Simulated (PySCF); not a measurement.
dichlorodifluoromethane cation (CCl2F2), SMILES C(F)(Cl)(F)Cl (connectivity only; charge and spin as stated), charge +1, multiplicity 2. Atoms are numbered in the order given.

```xyz
5

F      0.0000     1.0731     1.2319
C      0.0000     0.0000     0.5274
F      0.0000    -1.0731     1.2319
Cl    -1.3163     0.0000    -0.7453
Cl     1.3163     0.0000    -0.7453
```
Charge +1, spin multiplicity 2.

Geometry optimised at B3LYP-D3(BJ)/def2-SVP. The spin state was assumed, not searched.

Calculation: TDA-B3LYP/def2-SVPD (PySCF).

Vertical excitations. 

Task: List the lowest excited states. (Estimate from the structure and the level; the computed values follow.)

Result: 
| state | energy (eV) | λ (nm) | f | main pairs |
|---|---|---|---|---|
| root 1 | 0.91 | 1362 | 0.000 | β HOMO→LUMO 100 % |
| root 2 | 1.67 | 740 | 0.000 | β HOMO−1→LUMO 99 % |
| root 3 | 2.56 | 485 | 0.000 | β HOMO−3→LUMO 99 % |
| root 4 | 3.13 | 396 | 0.106 | β HOMO−2→LUMO 88 % |
| root 5 | 4.63 | 268 | 0.000 | β HOMO−4→LUMO 100 % |
| root 6 | 4.83 | 257 | 0.052 | β HOMO−5→LUMO 92 % |
| root 7 | 5.18 | 239 | 0.000 | β HOMO−6→LUMO 100 % |
| root 8 | 6.11 | 203 | 0.000 | α HOMO→LUMO 42 %, β HOMO→LUMO+1 51 % |
| root 9 | 6.53 | 190 | 0.006 | α HOMO−1→LUMO 96 % |
| root 10 | 6.63 | 187 | 0.000 | α HOMO−2→LUMO 33 %, α HOMO→LUMO+1 13 %, β HOMO−1→LUMO+1 36 %, β HOMO→LUMO+2 17 % |
Unrestricted roots are not spin-pure.
